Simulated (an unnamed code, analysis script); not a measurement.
## From energies to an anisotropy constant: a free-standing triangular Ti monolayer, spacing 2.904 Å

Spin–orbit runs give the energy of a free-standing triangular Ti monolayer, spacing 2.904 Å for a few directions of the moments. Turn them into an anisotropy constant by hand, and predict a withheld direction.

Method: PBE, PAW (library files), in the unnamed code.

### 1. Starting point

The cell holds 1 atom: 1 Ti. Cell: a = 2.904 Å, b = 2.904 Å, c = 14.000 Å, α = 90.0°, β = 90.0°, γ = 120.0°. An idealised lattice of chosen spacing, in vacuum. Vacuum lies along c.

### 2. One of the runs

input.yaml

```yaml
crystal:
  lattice:
    - [2.904, 0.0, 0.0]
    - [-1.452, 2.514938, 0.0]
    - [0.0, 0.0, 14.0]
  atoms:
    - { symbol: Ti, position: [0.0, 0.0, 0.5], spin: 1.33, spin_axis: [0.0, 0.0, 1.0] }
kpoints:
  mp_grid: { grid: [21, 21, 1] }
hamiltonian:
  xc: pbe
scf:
  occupations: { method: fermi_dirac, width: 0.05 }
  max_iter: 120
  convergence: { dr2_threshold: 1.0e-08 }
basis:
  ecutwfc: 420.0
magnetization:
  noncollinear: true
  spin_orbit: true
output:
  hubbard: { sites: [{ species: Ti, l: d }] }
checkpoint:
  read: start
  write: ck
  compress: false
  write_wavefunctions: false
  write_every: 100000
```

Command:

```console
dft run input.yaml --threads 1 --pin off --max-ram 3072MiB --backend cpu --events-out ev --progress --plain --runs-dir out
```

Numbers of over 12 decimals in the logs are rounded to 6 here.

What it wrote:

```text
Warning: checkpoint.read: spin treatment differs: saved collinear, current noncollinear; the saved charge density seeds this run and the saved magnetisation is carried along the axis that this deck's starting moments share; the saved density holds an absolute magnetisation of 2.1e0 μB; saved orbitals and DFT+U occupations are not carried; the saved PAW projector densities are carried along that axis
[...]
--- Occupation matrices: 1 shell (Löwdin-built; ε = 2.00e-2, provisional) ---
  Ti0 d_3D: site group D6h (6/mmm)
  Ti0 d_3D spinor Tr n = 2.8054  λ = 0.022 0.022 0.061 0.218 0.219 0.319 0.458 0.464 0.506 0.516  [2× xz 0.50 E1/2g(0.50) | z2 1.00 E1/2g(1.00) | 2× x2-y2 0.50 E5/2g(0.50) | z2 1.00 E1/2g(1.00) | 2× xz 0.50 E1/2g(0.50) | 2× x2-y2 0.50 E5/2g(0.50)]
  Tr n, λ and their labels are of the run-group-symmetrised matrices; stabiliser: 24 of 48 elements of G0×{1,Θ} (closed), max defect 2.5e-15 at τ = 4.2e-3
[key lines of the parts left out:]
SCF converged after 7 iterations
Magnetization: |M| = 2.0599 μB,  M = (-0.0000, +0.0000, +2.0599) μB
Free energy (F): -2497.735162 eV
Fermi energy:    -0.847516 eV
```

Run time: 30 s. Hardware: 1 thread of Arm Neoverse V1, shared host; peak memory 0.53 GiB.

### 3. The energies

The runs differ in the direction of the moments alone; energies count from the first direction, for a cell with a net spin moment of 2.06 μB.

| moments | E on 14×14×1 (meV) | E on 21×21×1 (meV) |
| --- | --- | --- |
| normal | 0.0 | 0 |
| in plane, along a | 0.0427 | 0.0434 |
| in plane, across a | ? | ? |

Wanted: E on 21×21×1 for the direction «in plane, across a».

### 4. The model

With one unique axis the lowest term is E = K₁ sin²θ, θ measured from the first direction, and it does not tell directions within the plane apart. So K₁ = 0.0434 meV a cell, and the second direction in the plane should cost the same, 0.0434 meV.

### 5. The dipole term that DFT leaves out

Point dipoles m on this lattice have the energy ½ C S an atom when normal to the sheet and −¼ C S in it, with C = μ₀m²/4π and S = Σ 1/r³ = 11.03/a³. With μ₀μB²/4π = 0.05368 meV Å³, m = 2.06 μB and a = 2.904 Å, the plane is favoured by ¾ × 0.05368 × 2.06² × 11.03/2.904³ = 0.0770 meV.

### 6. What came out

| Property | Result |
| --- | --- |
| K₁ | 0.0434 meV a cell |
| predicted | 0.0434 meV |
| computed | 0.0434 meV |
| dipole term, in favour of the plane | 0.0770 meV |

In words: The model predicts 0.0434 meV, and the run gave 0.0434 meV. Symmetry removes or nearly removes differences within the plane here, so the agreement tests the runs rather than the form. From the coarser mesh to the finer, E(in plane, along a) goes from 0.0427 to 0.0434 meV; over all meshes run it spans 0.043 to 0.043 meV. With the dipole term E(in plane) − E(normal) becomes -0.0336 meV, so the moments prefer the plane, against the spin–orbit part alone. All of this holds for the ferromagnetic order; whether the real compound orders so is not tested. Energies are free energies at a smearing of 0.05 eV, and with partly filled levels differences shift, at times strongly, as the smearing goes to zero. The cell was taken as built, with atoms unrelaxed.

[Logs and program files are shortened in this print: banners, set-up blocks, solver, clock and traceback lines can be left out without a mark of their own.]

[Logs are printed without paths, hosts, clocks, repeated set-up lines and the standing remarks that a program may print on its own settings, such as how far it seeks lower states.]

[Hosts, paths, dates, database ids (printed as entryN), source tags and the programs' standing remarks are cut or masked in the printed files.]
